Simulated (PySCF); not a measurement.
Calculation: B3LYP-D3(BJ)/def2-TZVP run with PySCF. Gas-phase values, no solvent. B3LYP has the VWN-RPA correlation part, as in Gaussian. 

Reference species (SMILES): `CC1(C)C=C1` (neutral, multiplicity 1).

The S1 oscillator strength is 0.004. The dipole moment is 0.32 D.

Changed species: `CC1=C(C)C1`.

Q: Predict the effect on the S1 oscillator strength and dipole moment.

A: the S1 oscillator strength hardly moves; the dipole moment increases by 0.61 D, to 0.93 D.
